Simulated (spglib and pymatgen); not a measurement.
# Pr3(GaNi3)2: a form to analyse

```cif
data_Ga8Ni24Pr12
_chemical_formula_sum 'Pr12 Ga8 Ni24'
_space_group_name_H-M_alt 'Im-3m'
_space_group_IT_number 229
_space_group_name_Hall '-I 4 2 3'
_cell_length_a 9.03857
_cell_length_b 9.03857
_cell_length_c 9.03857
_cell_angle_alpha 90.000
_cell_angle_beta 90.000
_cell_angle_gamma 90.000
loop_
_atom_site_label
_atom_site_type_symbol
_atom_site_symmetry_multiplicity
_atom_site_Wyckoff_symbol
_atom_site_fract_x
_atom_site_fract_y
_atom_site_fract_z
_atom_site_occupancy
Pr1 Pr 12 e 0.00000 0.00000 0.29146 1
Ga1 Ga 8 c 0.25000 0.25000 0.25000 1
Ni1 Ni 24 h 0.00000 0.33412 0.33412 1
```

**Question.** Which lines does a powder of this crystal give with Mo Kα radiation (λ = 0.71073 Å)?

**Answer.** Simulated powder pattern, Mo Kα, λ = 0.71073 Å (kinematic, ideal powder, no thermal factors, no anomalous dispersion; the 30 strongest lines at most, above 1 %, up to 2θ = 45°):

```csv
2θ (°),d (Å),I/Imax (%),hkl
6.37,6.391,2.8,(110)
11.05,3.690,13,(211)
14.28,2.858,32,(310)
15.66,2.609,36,(222)
16.92,2.416,25,(321)
18.10,2.260,26,(400)
19.20,2.130,100,(330)+(411)
20.25,2.021,7.6,(420)
23.13,1.773,4.0,(510)+(431)
24.87,1.650,14,(521)
25.70,1.598,8.7,(440)
26.51,1.550,12,(433)+(530)
27.29,1.506,8.8,(600)+(442)
28.05,1.466,19,(532)+(611)
28.80,1.429,3.0,(620)
30.23,1.363,22,(622)
31.61,1.305,5.8,(444)
32.28,1.278,4.1,(550)+(710)
33.59,1.230,29,(633)+(552)
34.85,1.187,8.4,(730)
36.07,1.148,7.6,(651)+(732)
37.25,1.113,7.8,(741)+(554)
37.84,1.096,3.9,(820)+(644)
38.98,1.065,8.8,(660)+(822)
39.54,1.051,4.6,(743)+(831)
40.09,1.037,2.6,(662)
42.24,0.986,2.0,(842)
42.77,0.975,11,(921)+(655)
43.80,0.953,9.6,(930)+(851)
44.81,0.932,3.6,(763)+(932)
```

The structure is the DFT-relaxed one (GGA, GGA+U or r2SCAN) of Materials Project entry mp-1191719. (spglib and pymatgen; tolerance 0.01 Å.)
